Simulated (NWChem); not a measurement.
System: C$_{2}$H$_{4}$GeO$_{2}$; SMILES [OH][Ge@@H]1[CH]=C[O]1

```xyz
9

O     -0.2246     1.8275    -0.7108
Ge     0.1007     0.4042     0.3144
C      1.1064    -1.1237    -0.3030
C     -0.0849    -1.7951    -0.3083
O     -1.1581    -1.0339     0.0303
H     -0.1454     1.5957    -1.6559
H      0.0166     0.9603     1.7505
H      2.1264    -1.4686    -0.5014
H     -0.2882    -2.8591    -0.5406
```
Atoms are numbered in this order, from 1.

Program: NWChem. Pople sets run with spherical d functions. Geometry: optimised at PBE-D3(BJ)/def2-SVP. Total energies compare along this basis series because the functional is fixed.

| level | basis functions | energy (Ha) | highest occupied level (eV) | orbital gap (eV) | dipole (D) |
|---|---|---|---|---|---|
| PBE/STO-3G | 42 | -2278.4178 | [?] | [?] | [?] |
| PBE/3-21G | 66 | -2294.1788 | -4.95 | 4.10 | 1.82 |
| PBE/6-31G* | 96 | -2305.1855 | -5.14 | 4.14 | 1.84 |
| PBE/6-311G** | 140 | -2305.5100 | -5.41 | 4.14 | 1.82 |

**Question.** Fill in the missing entries.

**Answer.** 
- PBE/STO-3G, highest occupied level (eV): -1.72
- PBE/STO-3G, orbital gap (eV): 4.56
- PBE/STO-3G, dipole (D): 1.12
